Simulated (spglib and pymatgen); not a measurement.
```cif
data_Ag12Cs4Nd8Te20
_chemical_formula_sum 'Cs4 Nd8 Ag12 Te20'
_space_group_name_H-M_alt 'Cmcm'
_space_group_IT_number 63
_space_group_name_Hall '-C 2c 2'
_cell_length_a 4.66668
_cell_length_b 16.50909
_cell_length_c 18.99896
_cell_angle_alpha 90.000
_cell_angle_beta 90.000
_cell_angle_gamma 90.000
loop_
_atom_site_label
_atom_site_type_symbol
_atom_site_symmetry_multiplicity
_atom_site_Wyckoff_symbol
_atom_site_fract_x
_atom_site_fract_y
_atom_site_fract_z
_atom_site_occupancy
Cs1 Cs 4 c 0.00000 0.55921 0.25000 1
Nd1 Nd 8 f 0.00000 0.30944 0.09307 1
Ag1 Ag 4 c 0.00000 0.15954 0.75000 1
Ag2 Ag 8 f 0.00000 0.08607 0.03034 1
Te1 Te 8 f 0.00000 0.06077 0.61916 1
Te2 Te 8 f 0.00000 0.67360 0.07282 1
Te3 Te 4 c 0.00000 0.24655 0.25000 1
```

Decompose the zone-centre vibrations into irreducible representations and say which are IR or Raman active.

Point group mmm, 22 atoms in the primitive cell, 66 modes. Γ = 11Ag + 7B1g + 4B2g + 11B3g + 4Au + 11B1u + 11B2u + 7B3u. Acoustic: B1u + B2u + B3u. IR active: 10B1u + 10B2u + 6B3u. Raman active: 11Ag + 7B1g + 4B2g + 11B3g. Silent: 4Au. (Labels as in phonopy's character tables, standard setting.)

Coordinates from mp-1190370 of the Materials Project (computed, not measured). Worked out with spglib and pymatgen to 0.01 Å.
